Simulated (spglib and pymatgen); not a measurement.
Simulated powder pattern, Cu Kα, λ = 1.54184 Å (kinematic, ideal powder, no thermal factors, no anomalous dispersion; the 14 strongest lines at most, above 1 %, up to 2θ = 90°):

```csv
2θ (°),I/Imax (%)
21.84,47
28.38,46
33.37,100
33.57,74
40.57,87
46.09,39
49.55,23
53.51,53
58.72,29
62.57,23
65.90,19
69.36,18
77.72,17
83.46,15
```

Task: Pick the candidate that matches the pattern.
A) LaGe2Ir3, P6/mmm (No. 191), a = b = 5.6942 Å, c = 3.8558 Å, α = β = 90.00°, γ = 120.00°
B) LaGe3Ir, I4mm (No. 107), a = b = 4.4472 Å, c = 10.1035 Å, α = β = γ = 90.00°
C) LaAsIr, I4₁md (No. 109), a = b = 4.2158 Å, c = 14.9591 Å, α = β = γ = 90.00°
D) La(AlGe)2, P-3m1 (No. 164), a = b = 4.2782 Å, c = 7.0780 Å, α = β = 90.00°, γ = 120.00°

Result: B, LaGe3Ir, I4mm (No. 107), a = b = 4.4472 Å, c = 10.1035 Å, α = β = γ = 90.00°

Other candidates: LaAsIr, DFT-relaxed, Materials Project mp-1071028; LaGe2Ir3, DFT-relaxed, Materials Project mp-1018746; La(AlGe)2, DFT-relaxed, Materials Project mp-10580.

The structure is the DFT-relaxed one (GGA, GGA+U or r2SCAN) of Materials Project entry mp-20910. By spglib and pymatgen, symprec 0.01 Å.
